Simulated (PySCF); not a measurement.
Gas-phase reaction: i-Si4H10 = 2 SiH3 + 2 SiH2

Method: PySCF energies plus ideal-gas RRHO corrections (1 bar). † marks an energy on the PBE0/def2-TZVP geometry and frequencies; other levels use their own. 6-31G* has spherical d functions here. Open shells (unrestricted): SiH3 (multiplicity 2); the rest are closed-shell singlets. B3LYP is the form with VWN-RPA correlation. The harmonic model lacks anharmonicity and excited electronic states, which grow with temperature; levels with a mode under 35 cm⁻¹ are left out. Internal rotation in i-Si4H10 is treated as a harmonic vibration of one conformer, which makes the entropy rough.

ΔH° and ΔS° at 298 K: B3LYP/6-31G* 734 kJ, 439 J/K; B3LYP/def2-TZVP† 729 kJ, 440 J/K; HF/def2-TZVP† 637 kJ, 440 J/K.

Task: With the heat capacities included, give log10 K (1 bar) at 500, 1000, 1200, 1800, 2000 K from B3LYP/6-31G*, B3LYP/def2-TZVP†, HF/def2-TZVP†.

Result: 
```json
[
 {"T (K)": "500", "B3LYP/6-31G*": "-53.8", "B3LYP/def2-TZVP†": "-53.3", "HF/def2-TZVP†": "-43.7"},
 {"T (K)": "1000", "B3LYP/6-31G*": "-16.0", "B3LYP/def2-TZVP†": "-15.8", "HF/def2-TZVP†": "-11.0"},
 {"T (K)": "1200", "B3LYP/6-31G*": "-9.9", "B3LYP/def2-TZVP†": "-9.7", "HF/def2-TZVP†": "-5.7"},
 {"T (K)": "1800", "B3LYP/6-31G*": "0.1", "B3LYP/def2-TZVP†": "0.3", "HF/def2-TZVP†": "3.0"},
 {"T (K)": "2000", "B3LYP/6-31G*": "2.1", "B3LYP/def2-TZVP†": "2.2", "HF/def2-TZVP†": "4.6"}
]
```
